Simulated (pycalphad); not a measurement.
# Effect of Zn content in Al-Zn

CALPHAD calculation (pycalphad, COST 507 light-alloy database (1999)), 1 atm. The data set is of 1999 and partly superseded. Amounts are mole fractions of atoms.

### Question
One of these alloys has its liquidus at 624 °C, its solidus at 577 °C, and holds fcc 1.00 at 347 °C. Which?
(A) Al-39.6Zn (at.%)
(B) Al-2.48Zn (at.%)
(C) Al-9.9Zn (at.%)
(D) Al-19.8Zn (at.%)

### Answer
C, Al-9.9Zn (at.%). The others: Al-2.48Zn (at.%), liquidus 651, solidus 638; Al-19.8Zn (at.%), liquidus 592, solidus 510; Al-39.6Zn (at.%), liquidus 540, solidus 446
